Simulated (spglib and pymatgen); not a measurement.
An unreduced description of a crystal follows.

```yaml
crystal:
  lattice:
    - [-4.48259, 1.15977, -4.97471]
    - [1.45237, -2.35124, 2.78528]
    - [-11.07225, 3.80496, 6.22187]
  atoms:
    - { symbol: In, position: [0.21515, 0.39355, 0.46619] }
    - { symbol: In, position: [0.23179, 0.07685, 0.78289] }
    - { symbol: S, position: [0.46574, 0.97747, 0.88227] }
    - { symbol: S, position: [0.02118, 0.19958, 0.66016] }
    - { symbol: S, position: [0.54795, 0.72635, 0.13339] }
    - { symbol: S, position: [0.96770, 0.47943, 0.38031] }
    - { symbol: Zn, position: [0.25460, 0.76633, 0.09341] }
```

Task: What is the symmetry of this crystal? Give space group, standard cell and sites.

Result: Trigonal, point group 3m, Pearson symbol hP7; the primitive cell holds 7 atoms. Sites, in one of the equivalent choices of origin:

Space group P3m1 (No. 156); a = b = 3.924 Å, c = 12.664 Å, α = β = 90.00°, γ = 120.00°

| atom | site | symmetry | x | y | z |
|---|---|---|---|---|---|
| Zn | 1a | 3m. | 0.0000 | 0.0000 | 0.7033 |
| In | 1c | 3m. | 0.6667 | 0.3333 | 0.3928 |
| In | 1b | 3m. | 0.3333 | 0.6667 | 0.0761 |
| S | 1b | 3m. | 0.3333 | 0.6667 | 0.7433 |
| S | 1b | 3m. | 0.3333 | 0.6667 | 0.2701 |
| S | 1a | 3m. | 0.0000 | 0.0000 | 0.4922 |
| S | 1a | 3m. | 0.0000 | 0.0000 | 0.9902 |

Structure: Materials Project mp-22253, relaxed with DFT. By spglib and pymatgen, symprec 0.01 Å.
